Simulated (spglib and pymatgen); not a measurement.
```yaml
crystal:
  lattice:
    - [3.85791, 0.00000, 0.00000]
    - [0.00000, 3.85791, 0.00000]
    - [0.00000, 0.00000, 3.63963]
  atoms:
    - { symbol: Fe, position: [0.00000, 0.00000, 0.00000] }
    - { symbol: Ni, position: [0.50000, 0.50000, 0.00000] }
    - { symbol: Pt, position: [0.50000, 0.00000, 0.50000] }
    - { symbol: Pt, position: [0.00000, 0.50000, 0.50000] }
```

**Question.** Compute the reciprocal basis b1, b2, b3 (a_i·b_j = 2π δ_ij).

**Answer.** rows in 1/Å:
```
1.6287  0.0000  0.0000
0.0000  1.6287  0.0000
0.0000  0.0000  1.7263
```

Zone volume 4.579 Å⁻³.

**Question.** Reduce the Γ-centred 9×9×9 Monkhorst–Pack mesh by symmetry and time reversal: how many points are left?

**Answer.** 75 of 729.

Coordinates from mp-13463 of the Materials Project (computed, not measured). Analysis: spglib and pymatgen, 0.01 Å.
